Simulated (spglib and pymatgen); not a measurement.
**Na3AlSe3 in P2₁/c**

Space group P2₁/c (No. 14); a = 7.4623 Å, b = 7.1954 Å, c = 15.0635 Å, α = 90.00°, β = 119.38°, γ = 90.00°

| atom | site | symmetry | x | y | z |
|---|---|---|---|---|---|
| Na | 4e | 1 | 0.0603 | 0.0273 | 0.2856 |
| Na | 4e | 1 | 0.2712 | 0.9964 | 0.1102 |
| Na | 4e | 1 | 0.3082 | 0.4959 | 0.1017 |
| Al | 4e | 1 | 0.6623 | 0.1411 | 0.0803 |
| Se | 4e | 1 | 0.3454 | 0.3020 | 0.4267 |
| Se | 4e | 1 | 0.6546 | 0.2412 | 0.2269 |
| Se | 4e | 1 | 0.0507 | 0.7558 | 0.4271 |

Task: How many optical modes are there at Γ, of which symmetry, and which show in IR and Raman spectra?

Result: Point group 2/m, 28 atoms in the primitive cell, 84 modes. Γ = 21Ag + 21Bg + 21Au + 21Bu. Acoustic: Au + 2Bu. IR active: 20Au + 19Bu. Raman active: 21Ag + 21Bg. Silent: none. (Labels as in phonopy's character tables, standard setting.)

The structure is the DFT-relaxed one (GGA, GGA+U or r2SCAN) of Materials Project entry mp-9682. Analysis: spglib and pymatgen, 0.01 Å.
